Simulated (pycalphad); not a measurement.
CALPHAD calculation (pycalphad, COST 507 light-alloy database (1999)), 1 atm. The data set is of 1999 and partly superseded. Diffusion is slow at the low end, where real alloys seldom reach equilibrium.

**Question.** How does the equilibrium phase assembly of Al-2.37W (at.%) change on cooling from 1577 °C to 257 °C?

**Answer.** 
```
T (°C)     phases above    phases below
-------  --------------  --------------
1160.9           LIQUID   AL4W + LIQUID
877 ± 1   AL4W + LIQUID   AL5W + LIQUID
696.4     AL5W + LIQUID  AL12W + LIQUID
660.4    AL12W + LIQUID  AL12W + FCC_A1
```
Changes were sought between steps of 40 K, so a narrower field can be missed.

Database names, with the compositions (at.%) that they take in these runs: AL4W: Al 80 W 20; AL5W: Al 83 W 17; AL12W: Al 92 W 8. FCC_A1 is fcc.
